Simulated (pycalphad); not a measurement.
Computed with pycalphad from the COST 507 light-alloy database (1999), at 1 atm. The data set is of 1999 and partly superseded. Phase fractions are per mole of atoms. Kinetics are ignored, which matters at the lower temperatures.

Task: Give the equilibrium state of Al-61.8W (at.%) at 850 K.

Result: 
```
T = 850.00 K, P = 101325 Pa, N = 1 mol of atoms
G = -39875 J/mol, H = 9395 J/mol, S = 57.96 J/(mol K)  (SER reference)
chemical potentials (J/mol): Al -45188, W -36591
phase             fraction      x(Al)       x(W)
BCC_A2              0.5653     0.0605     0.9395
AL4W                0.4347     0.8000     0.2000
```

Task: Give the equilibrium state of Al-61.8W (at.%) at 2350 K.

Result: 
```
T = 2350.00 K, P = 101325 Pa, N = 1 mol of atoms
G = -157435 J/mol, H = 64875 J/mol, S = 94.60 J/(mol K)  (SER reference)
chemical potentials (J/mol): Al -167003, W -151520
phase             fraction      x(Al)       x(W)
BCC_A2              0.5060     0.0671     0.9329
LIQUID              0.4940     0.7045     0.2955
```

Database names, with the compositions (at.%) that they take in these runs: AL4W: Al 80 W 20. BCC_A2 is bcc.
